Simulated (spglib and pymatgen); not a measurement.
```
CELL_PARAMETERS angstrom
      4.53465     0.00000     0.00000
     -2.26732     3.92712     0.00000
      0.00000     0.00000     7.81447
ATOMIC_POSITIONS crystal
  Pr 0.00000 0.00000 0.51357
  Pr 0.00000 0.00000 0.01357
  Ag 0.33333 0.66667 0.78027
  Ag 0.66667 0.33333 0.28027
  Ge 0.33333 0.66667 0.22895
  Ge 0.66667 0.33333 0.72895
```

### Question
Write the same structure as an XYZ file.

### Answer

```xyz
6
Lattice="4.5346 0.0000 0.0000 -2.2673 3.9271 0.0000 0.0000 0.0000 7.8145" Properties=species:S:1:pos:R:3 pbc="T T T"
Pr     0.0000     0.0000     4.0133
Pr     0.0000     0.0000     0.1060
Ag     0.0000     2.6181     6.0974
Ag     2.2673     1.3090     2.1902
Ge     0.0000     2.6181     1.7891
Ge     2.2673     1.3090     5.6964
```

Coordinates from mp-1206286 of the Materials Project (computed, not measured). Analysis: spglib and pymatgen, 0.01 Å.
